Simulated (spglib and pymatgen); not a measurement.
VSb₂ in I4/mcm

Space group I4/mcm (No. 140); a = b = 6.560 Å, c = 5.629 Å, α = β = γ = 90.00°

```tsv
atom	site	symmetry	x	y	z
V	4a	422	0.0000	0.0000	0.2500
Sb	8h	m.2m	0.1557	0.3443	0.0000
```

The cell is strained by -3 % along [010]; perpendicular directions and fractional coordinates are kept.

Question: Give the symmetry of the changed crystal and its independent sites.

Answer: Orthorhombic, point group mmm (order 8, from 16), Pearson symbol oI12. (No energy is implied.) Sites in one of the equivalent settings:

Space group Ibam (No. 72); a = 6.3634 Å, b = 6.5602 Å, c = 5.6285 Å, α = β = γ = 90.00°

| atom | site | symmetry | x | y | z |
|---|---|---|---|---|---|
| V | 4a | 222 | 0.0000 | 0.0000 | 0.2500 |
| Sb | 8j | ..m | 0.3443 | 0.1557 | 0.0000 |

Structure: Materials Project mp-2851, relaxed with DFT. Analysis: spglib and pymatgen, 0.01 Å.
